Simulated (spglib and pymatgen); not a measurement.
**LaTeCl: one structure**

Data:

```xyz
6
Lattice="4.5552 0.0000 0.0000 0.0000 4.5552 0.0000 0.0000 0.0000 8.3201" Properties=species:S:1:pos:R:3 pbc="T T T"
La     0.0000     2.2776     6.3158
La     2.2776     0.0000     2.0043
Te     0.0000     2.2776     3.0113
Te     2.2776     0.0000     5.3088
Cl     0.0000     0.0000     0.0000
Cl     2.2776     2.2776     0.0000
```

### Question
What is the symmetry of this crystal? Give space group, standard cell and sites.

### Answer
Tetragonal, point group 4/mmm, Pearson symbol tP6; the primitive cell holds 6 atoms. Sites, in one of the equivalent choices of origin:

Space group P4/nmm, origin choice 1 (No. 129); a = b = 4.555 Å, c = 8.320 Å, α = β = γ = 90.00°

| atom | site | symmetry | x | y | z |
|---|---|---|---|---|---|
| La | 2c | 4mm | 0.5000 | 0.0000 | 0.2409 |
| Te | 2c | 4mm | 0.0000 | 0.5000 | 0.3619 |
| Cl | 2a | -4m2 | 0.0000 | 0.0000 | 0.0000 |

Structure: Materials Project mp-1018752, relaxed with DFT. Worked out with spglib and pymatgen to 0.01 Å.
